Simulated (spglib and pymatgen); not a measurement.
ZrCuGeAs structure problem

```
ZrCuGeAs
1.0
    3.71819     0.00000     0.00000
    0.00000     3.71819     0.00000
    0.00000     0.00000     9.63640
Zr Cu Ge As
2 2 2 2
Cartesian
  0.00000   1.85909   7.45318
  1.85909   0.00000   2.18322
  0.00000   0.00000   4.81820
  1.85909   1.85909   4.81820
  0.00000   0.00000   0.00000
  1.85909   1.85909   0.00000
  0.00000   1.85909   3.14156
  1.85909   0.00000   6.49484
```

Give the reciprocal lattice vectors (with 2π) and the volume of the Brillouin zone.

rows in 1/Å:
```
1.6899  0.0000  0.0000
0.0000  1.6899  0.0000
0.0000  0.0000  0.6520
```

Zone volume 1.862 Å⁻³.

Reduce the Γ-centred 6×6×4 Monkhorst–Pack mesh by symmetry and time reversal: how many points are left?

30 of 144.

Structure: Materials Project mp-1078698, relaxed with DFT. (spglib and pymatgen; tolerance 0.01 Å.)
